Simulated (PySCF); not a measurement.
Gas-phase reaction: N2H2 + 4 H ⇌ 2 NH3

Computed with PySCF and rigid-rotor harmonic-oscillator thermochemistry at 1 bar. 'Table' is the NASA 1993 thermochemical table (part measured, part estimated). † marks an energy on the PBE0/def2-TZVP geometry and frequencies; other levels use their own. MP2 and CCSD(T) freeze the core. Open shells (unrestricted): H (multiplicity 2); the rest are closed-shell singlets. For this reaction the table lies outside the span of B3LYP, CCSD(T), M06-2X, MP2, PBE0, r2SCAN, ωB97M-V, ωB97X-V in their largest bases here; which side is off was not settled. MP2 isn't extrapolated to the basis-set limit. CCSD(T) isn't extrapolated to the basis-set limit. The table's entry may be an old estimate for N2H2 (not checked at source).

```json
[
 {"level": "table", "ΔH°(298 K), kJ": "-1175.7"},
 {"level": "CCSD(T)/def2-TZVPP†", "ΔH°(298 K), kJ": "-1145.9"},
 {"level": "MP2/def2-SVP†", "ΔH°(298 K), kJ": "___"},
 {"level": "PBE0/def2-SVP†", "ΔH°(298 K), kJ": "___"},
 {"level": "PBE0/def2-TZVP", "ΔH°(298 K), kJ": "-1124.8"},
 {"level": "r2SCAN/def2-TZVP†", "ΔH°(298 K), kJ": "___"}
]
```

### Question
Fill in the missing entries.

### Answer

- MP2/def2-SVP†, ΔH°(298 K), kJ: -1049.2
- PBE0/def2-SVP†, ΔH°(298 K), kJ: -1096.4
- r2SCAN/def2-TZVP†, ΔH°(298 K), kJ: -1140.9
